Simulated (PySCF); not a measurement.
Gas-phase reaction: 4 CH3SiH2 + C4H10 (isobutane) + H2 = 4 (CH3)2SiH2

Computed with PySCF and rigid-rotor harmonic-oscillator thermochemistry at 1 bar. † marks an energy on the PBE0/def2-TZVP geometry and frequencies; other levels use their own. MP2 freezes the core. 6-31G* has spherical d functions here. Open shells (unrestricted): CH3SiH2 (multiplicity 2); the rest are closed-shell singlets. CH3SiH2: computed as isolated molecules; such fragments, hydroxides, amides, oligomers or adducts are transient or little studied in the gas. MP2 isn't extrapolated to the basis-set limit.

```tsv
level	ΔH°(298 K), kJ
HF/6-31G*	-617
MP2/def2-TZVPP†	-781
PBE/def2-SVP	?
PBE/def2-TZVP†	-727
LDA/def2-TZVP†	?
ωB97M-V/def2-TZVP†	?
ωB97X-V/def2-TZVP†	-800
```

Question: Fill in the missing entries.

Answer: 
- PBE/def2-SVP, ΔH°(298 K), kJ: -713
- LDA/def2-TZVP†, ΔH°(298 K), kJ: -810
- ωB97M-V/def2-TZVP†, ΔH°(298 K), kJ: -811
